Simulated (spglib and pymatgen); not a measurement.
# Rb3VF6: one structure

```
CELL_PARAMETERS angstrom
      0.00000     4.53797     4.53797
      4.53797     0.00000     4.53797
      4.53797     4.53797     0.00000
ATOMIC_POSITIONS crystal
  Rb 0.25000 0.25000 0.25000
  Rb 0.75000 0.75000 0.75000
  Rb 0.50000 0.50000 0.50000
  V  0.00000 0.00000 0.00000
  F  0.78630 0.21370 0.21370
  F  0.21370 0.78630 0.78630
  F  0.21370 0.78630 0.21370
  F  0.78630 0.21370 0.78630
  F  0.21370 0.21370 0.78630
  F  0.78630 0.78630 0.21370
```

Question: Compute the reciprocal basis b1, b2, b3 (a_i·b_j = 2π δ_ij).

Answer: rows in 1/Å:
```
-0.6923   0.6923   0.6923
 0.6923  -0.6923   0.6923
 0.6923   0.6923  -0.6923
```

Zone volume 1.327 Å⁻³.

Question: How many irreducible k-points remain of a Γ-centred 6×6×6 mesh, with time reversal?

Answer: 16 of 216.

Question: Which high-symmetry points and path would a band plot use?

Answer: This is not unique; one that fits is the path of Hinuma et al. (seekpath, lattice type cF2): Γ–X, X–U, K–Γ, Γ–L, L–W, W–X.

```csv
point,k1,k2,k3
Γ,0.0000,0.0000,0.0000
X,0.5000,0.0000,0.5000
U,0.6250,0.2500,0.6250
K,0.3750,0.3750,0.7500
L,0.5000,0.5000,0.5000
W,0.5000,0.2500,0.7500
```

The structure is the DFT-relaxed one (GGA, GGA+U or r2SCAN) of Materials Project entry mp-1113821. Analysis: spglib and pymatgen, 0.01 Å.
